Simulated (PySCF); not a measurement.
Orbital gap (eV) of eight compounds of closed-shell metals: PBE beside HF, computed with PySCF for isolated molecules in the bases named; differences from unrounded values. The eight are the first of their class met in an unordered collection, after screening for sound electronic states; none was chosen by its value. Each molecule has one DFT geometry for both levels.

```csv
molecule,basis,HF,PBE,difference
"Al(H)(F)2(AsH3) (AlAsF2H4), SMILES [AsH3].[F][AlH][F] (of its parts, which are bonded in the computed structure), neutral, multiplicity 1",def2-TZVP,14.13,5.89,-8.24
"Ga(OH)3(OH2) (GaH5O4), SMILES O.[OH][Ga]([OH])[OH] (of its parts, which are bonded in the computed structure), neutral, multiplicity 1",def2-TZVP,15.44,5.36,-10.08
"Al(AsH2)(F)(OMe) (CH5AlAsFO), SMILES C[O][Al]([F])[AsH2]",def2-TZVP,12.15,…,…
"Ga(F)(OMe)(NH2) (CH₅FGaNO), SMILES C[O][Ga]([NH2])[F]",def2-TZVP,13.75,…,…
"AlClH4O2SSi, SMILES [OH][Al]([OH])[S][SiH2]Cl",def2-TZVP,12.96,4.76,-8.20
"Zn(F)(Et) (C₂H₅FZn), SMILES C[CH2][Zn][F]",def2-TZVP,12.58,5.56,-7.02
"Al(H)(OH)2(AsH3) (AlAsH6O2), SMILES [AsH3].[OH][AlH][OH] (of its parts, which are bonded in the computed structure), neutral, multiplicity 1",def2-TZVP,13.73,5.50,-8.24
"Al(H)2(Cl)(OMe2) (C₂H₈AlClO), SMILES O(C)C.[Cl][AlH2] (of its parts, which are bonded in the computed structure), neutral, multiplicity 1",def2-TZVP,13.62,…,…
```

Problem. Fill in the missing entries. (An estimate is asked for; the answer gives what the named calculation found.)

Solution. 
- Al(AsH2)(F)(OMe) (CH5AlAsFO), SMILES C[O][Al]([F])[AsH2], PBE: 5.16
- Al(AsH2)(F)(OMe) (CH5AlAsFO), SMILES C[O][Al]([F])[AsH2], difference: -6.99
- Ga(F)(OMe)(NH2) (CH₅FGaNO), SMILES C[O][Ga]([NH2])[F], PBE: 4.55
- Ga(F)(OMe)(NH2) (CH₅FGaNO), SMILES C[O][Ga]([NH2])[F], difference: -9.20
- Al(H)2(Cl)(OMe2) (C₂H₈AlClO), SMILES O(C)C.[Cl][AlH2] (of its parts, which are bonded in the computed structure), neutral, multiplicity 1, PBE: 5.59
- Al(H)2(Cl)(OMe2) (C₂H₈AlClO), SMILES O(C)C.[Cl][AlH2] (of its parts, which are bonded in the computed structure), neutral, multiplicity 1, difference: -8.03

PBE lies below HF in 8 and above it in 0 of the eight; the mean signed difference is -8.25 and the largest -10.08 eV.
